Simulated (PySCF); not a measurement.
Gas-phase reaction: 2 GeH3F + GeH2 → Ge3H8 + F2

Energies from PySCF, thermal terms from the rigid-rotor harmonic-oscillator model, ideal gas at 1 bar. † marks an energy on the PBE0/def2-TZVP geometry and frequencies. CCSD(T) freezes the core. All species are closed-shell singlets. B3LYP is the form with VWN-RPA correlation. Ge: all electrons, no relativistic terms. GeH2: computed as isolated molecules; such fragments, hydroxides, amides, oligomers or adducts are transient or little studied in the gas. CCSD(T) isn't extrapolated to the basis-set limit. The harmonic model lacks anharmonicity and excited electronic states, which grow with temperature; levels with a mode under 35 cm⁻¹ are left out. Internal rotation in Ge3H8 is treated as a harmonic vibration of one conformer, which makes the entropy rough.

ΔH° and ΔS° at 298 K: B3LYP/def2-TZVP† 438 kJ, -136 J/K; BLYP/def2-TZVP† 428 kJ, -136 J/K; CCSD(T)/def2-SVP† 409 kJ, -136 J/K; M06-2X/def2-TZVP† 474 kJ, -136 J/K.

Task: With the heat capacities included, give log10 K (1 bar) at 500, 1000, 1600, 2000, 2500 K from B3LYP/def2-TZVP†, BLYP/def2-TZVP†, CCSD(T)/def2-SVP†, M06-2X/def2-TZVP†.

Result: 
```json
[
 {"T (K)": "500", "B3LYP/def2-TZVP†": "-52.8", "BLYP/def2-TZVP†": "-51.7", "CCSD(T)/def2-SVP†": "-49.7", "M06-2X/def2-TZVP†": "-56.5"},
 {"T (K)": "1000", "B3LYP/def2-TZVP†": "-29.5", "BLYP/def2-TZVP†": "-29.0", "CCSD(T)/def2-SVP†": "-28.0", "M06-2X/def2-TZVP†": "-31.4"},
 {"T (K)": "1600", "B3LYP/def2-TZVP†": "-20.5", "BLYP/def2-TZVP†": "-20.2", "CCSD(T)/def2-SVP†": "-19.6", "M06-2X/def2-TZVP†": "-21.7"},
 {"T (K)": "2000", "B3LYP/def2-TZVP†": "-17.5", "BLYP/def2-TZVP†": "-17.2", "CCSD(T)/def2-SVP†": "-16.7", "M06-2X/def2-TZVP†": "-18.4"},
 {"T (K)": "2500", "B3LYP/def2-TZVP†": "-15.0", "BLYP/def2-TZVP†": "-14.8", "CCSD(T)/def2-SVP†": "-14.4", "M06-2X/def2-TZVP†": "-15.7"}
]
```
